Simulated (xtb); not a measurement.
Input for xtb: GFN-FF on C3H4O (SMILES C=CC=O), a point of a torsion scan.

```
$ xtb mol.xyz --gfnff --sp --chrg 0 --uhf 0
8

C      1.19566392     0.05375744    -0.08440927
C      0.03042622    -0.43997946     0.31717545
C     -1.24653870     0.16327406    -0.07092784
O     -2.33031626    -0.23999789     0.26206659
H      1.24646394     0.92586510    -0.71736240
H      2.13570342    -0.38763209     0.20046578
H     -0.03221208    -1.31299759     0.95190846
H     -1.14028996     1.05482799    -0.72117387
```

It printed:

```
[...]
           -------------------------------------------------
          |                Calculation Setup                |
           -------------------------------------------------



          ==================== Thresholds ====================
          CN  :   150.00000
          rep :   500.00000
          disp:  2500.00000
          HB1 :   250.00000
          HB2 :   450.00000

          Pauling EN used:
          Z : 1  EN :  2.20
          Z : 6  EN :  2.55
          Z : 8  EN :  3.44
          electric field strengths (au): 0.000

           -------------------------------------------------
          |           Force Field Initialization            |
           -------------------------------------------------

          distances ...
          ----------------------------------------
          generating topology and atomic info file ...
          pair mat ...
          computing topology distances matrix with Floyd-Warshall algo ...
          making topology EEQ charges ...
          #fragments for EEQ constrain: 1
          ----------------------------------------
          generating topology and atomic info file ...
          pair mat ...
          computing topology distances matrix with Floyd-Warshall algo ...
          making topology EEQ charges ...
          #fragments for EEQ constrain: 1
          rings ...
          # BATM   24
          # H in HB   4
          doing iterative Hueckel for 1 subsystem(s) ...

  atom   neighbors  erfCN metchar sp-hybrid imet pi  qest     coordinates
    1  C       3    2.79   0.00         2    0    1  -0.040    2.259477    0.101587   -0.159510
    2  C       3    2.79   0.00         2    0    1  -0.010    0.057497   -0.831441    0.599375
    3  C       3    2.79   0.00         2    0    1   0.109   -2.355617    0.308543   -0.134034
    4  O       1    0.98   0.00         2    0    1  -0.370   -4.403660   -0.453530    0.495234
    5  H       1    0.97   0.00         0    0    0   0.077    2.355475    1.749631   -1.355618
    6  H       1    0.97   0.00         0    0    0   0.077    4.035895   -0.732518    0.378825
    7  H       1    0.97   0.00         0    0    0   0.079   -0.060872   -2.481206    1.798846
    8  H       1    0.97   0.01         0    0    0   0.078   -2.154836    1.993336   -1.362821

          #atoms :   8
          #bonds :   7
          #angl  :   9
          #tors  :   11
          #nmol  :   1
          #optfrag :   1
           -------------------------------------------------
          |                   G F N - F F                   |
          |          A general generic force-field          |
          |                  Version 1.0.3                  |
           -------------------------------------------------
          Number of HB bonds (bound hydrogen)     54
          Number of HB bonds (unbound hydrogen)   18
          Number of XB bonds                      0

 E+G (total)                   0 d,  0 h,  0 min,  0.000 sec
 distance/D3 list               ...        0 min,  0.000 sec (  0.659%)
 non bonded repulsion           ...        0 min,  0.000 sec ( 17.005%)
 dCN                            ...        0 min,  0.000 sec (  2.663%)
 EEQ energy and q               ...        0 min,  0.000 sec ( 14.817%)
 D3                             ...        0 min,  0.000 sec (  9.361%)
 EEQ gradient                   ...        0 min,  0.000 sec (  2.308%)
 bonds                          ...        0 min,  0.000 sec (  4.691%)
 bend and torsion               ...        0 min,  0.000 sec ( 12.066%)
 bonded ATM                     ...        0 min,  0.000 sec (  3.820%)
 HB/XB (incl list setup)        ...        0 min,  0.000 sec ( 19.380%)
Note: The following floating-point exceptions are signalling: IEEE_UNDERFLOW_FLAG IEEE_DENORMAL
normal termination of xtb

         :::::::::::::::::::::::::::::::::::::::::::::::::::::
         ::                     SUMMARY                     ::
         :::::::::::::::::::::::::::::::::::::::::::::::::::::
         :: total energy              -1.405679284311 Eh    ::
         :: gradient norm              0.027248684328 Eh/a0 ::
         ::.................................................::
         :: bond energy               -1.420212610032 Eh    ::
         :: angle energy               0.001495144027 Eh    ::
         :: torsion energy             0.000000019517 Eh    ::
         :: repulsion energy           0.081171661523 Eh    ::
         :: electrostat energy        -0.066681502177 Eh    ::
         :: dispersion energy         -0.002549122572 Eh    ::
         :: HB energy                 -0.000000095701 Eh    ::
         :: XB energy                  0.000000000000 Eh    ::
         :: bonded atm energy          0.001097221105 Eh    ::
         :: external energy            0.000000000000 Eh    ::
         :: add. restraining           0.000000000000 Eh    ::
         :: total charge              -0.000000000000 e     ::
         :::::::::::::::::::::::::::::::::::::::::::::::::::::

           -------------------------------------------------
          |                Property Printout                |
           -------------------------------------------------

molecular dipole:
                 x           y           z       tot (Debye)
 q only:        1.658       0.228      -0.228       4.293

           -------------------------------------------------
          | TOTAL ENERGY               -1.405679284311 Eh   |
          | GRADIENT NORM               0.027248684328 Eh/α |
           -------------------------------------------------
########################################################################
[WARNING] Runtime exception occurred
-1- gfnff_setup: Could not read topology file.
########################################################################

------------------------------------------------------------------------
------------------------------------------------------------------------
 total:
 SCF:
```

The run finished.

Cost: roughly 0.07 core-seconds.
